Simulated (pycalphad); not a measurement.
# Effect of Ti content in Al-Ti

CALPHAD calculation (pycalphad, COST 507 light-alloy database (1999)), 1 atm. These are 1990s assessments: newer ones move some temperatures and phases. Amounts are mole fractions of atoms.

```json
[
 {"alloy": "Al-1.481Ti (wt.%)", "liquidus (K)": "1189", "first solid": "AL3M_D022", "solidus (K)": "938", "phases at 600 K": "fcc 0.97, AL3M_D022 0.03"},
 {"alloy": "Al-2.231Ti (wt.%)", "liquidus (K)": "1242", "first solid": "AL3M_D022", "solidus (K)": "938", "phases at 600 K": "fcc 0.95, AL3M_D022 0.05"},
 {"alloy": "Al-2.959Ti (wt.%)", "liquidus (K)": "1281", "first solid": "AL3M_D022", "solidus (K)": "938", "phases at 600 K": "fcc 0.93, AL3M_D022 0.07"},
 {"alloy": "Al-5.843Ti (wt.%)", "liquidus (K)": "1379", "first solid": "AL3M_D022", "solidus (K)": "938", "phases at 600 K": "fcc 0.87, AL3M_D022 0.13"},
 {"alloy": "Al-11.4Ti (wt.%)", "liquidus (K)": "1480", "first solid": "AL3M_D022", "solidus (K)": "938", "phases at 600 K": "fcc 0.73, AL3M_D022 0.27"}
]
```

Database names, with the compositions (at.%) that they take in these runs: AL3M_D022: Al 75 Ti 25.
